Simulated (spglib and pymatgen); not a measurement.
**Sm3GaNiS7: a form to analyse**

A powder of Sm$_{3}$GaNiS$_{7}$ is hexagonal.

Simulated powder pattern, Ag Kα, λ = 0.560885 Å (kinematic, ideal powder, no thermal factors, no anomalous dispersion; the 18 strongest lines at most, above 1 %, up to 2θ = 30°):

```tsv
2θ (°)	I/Imax (%)
6.44	20
7.62	12
8.40	13
9.23	100
10.08	20
10.40	15
12.33	16
12.57	31
12.91	40
13.22	43
14.51	21
14.71	18
16.14	16
16.85	15
17.41	25
17.45	12
18.28	20
25.71	12
```

Question: What lattice and cell parameters give these lines?

Answer: Centring P, a = b = 9.749 Å, c = 6.186 Å, α = β = 90.00°, γ = 120.00°. Lines: 6.44° (1 0 -1 1), 7.62° (2 0 -2 0), 8.40° (1 1 -2 1), 9.23° (2 0 -2 1), 10.08° (1 2 -3 0)+(2 1 -3 0), 10.40° (0002), 12.33° (1 1 -2 2), 12.57° (3 0 -3 1), 12.91° (2 0 -2 2), 13.22° (2 2 -4 0), 14.51° (1 2 -3 2)+(2 1 -3 2), 14.71° (3 1 -4 1)+(1 3 -4 1), 16.14° (4 0 -4 1), 16.85° (2 2 -4 2), 17.41° (2 0 -2 3), 17.45° (3 2 -5 1)+(2 3 -5 1), 18.28° (1 4 -5 1)+(4 1 -5 1), 25.71° (6 1 -7 1)+(1 6 -7 1). The structure behind the pattern has space group P6₃ (No. 173); the lines alone need not fix it.

The structure is the DFT-relaxed one (GGA, GGA+U or r2SCAN) of Materials Project entry mp-1192232. Worked out with spglib and pymatgen to 0.01 Å.
